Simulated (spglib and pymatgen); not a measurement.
**Zr₄Co₇Ge₆ structure problem**

The cell below is in an arbitrary setting: basis, origin, orientation and order of atoms are not standard.

```
Zr4Co7Ge6
1.0
    3.91192     3.91192   -11.73574
   -3.91192     3.91192     3.91192
    0.00000     7.82383     0.00000
Co Ge Zr
7 6 4
Direct
  0.84274   0.15570   0.23408
  0.09274   0.90570   0.23408
  0.59274   0.90570   0.98408
  0.09274   0.40570   0.48408
  0.34274   0.65570   0.98408
  0.59274   0.40570   0.23408
  0.34274   0.65570   0.48408
  0.16271   0.11561   0.59414
  0.52277   0.19579   0.87402
  0.84274   0.15570   0.55405
  0.84274   0.15570   0.91411
  0.16271   0.47567   0.91411
  0.52277   0.83573   0.55405
  0.84274   0.65570   0.73408
  0.34274   0.15570   0.23408
  0.84274   0.65570   0.23408
  0.34274   0.15570   0.73408
```

Q: Reduce this cell to its standard setting and name the space group.

A: Cubic, point group m-3m, Pearson symbol cI34; the primitive cell holds 17 atoms. Sites, in one of the equivalent choices of origin:

Space group Im-3m (No. 229); a = b = c = 7.8238 Å, α = β = γ = 90.00°

| atom | site | symmetry | x | y | z |
|---|---|---|---|---|---|
| Zr | 8c | .-3m | 0.2500 | 0.2500 | 0.2500 |
| Co | 2a | m-3m | 0.0000 | 0.0000 | 0.0000 |
| Co | 12d | -4m.2 | 0.0000 | 0.2500 | 0.5000 |
| Ge | 12e | 4m.m | 0.0000 | 0.0000 | 0.3200 |

Structure: Materials Project mp-18135, relaxed with DFT. By spglib and pymatgen, symprec 0.01 Å.
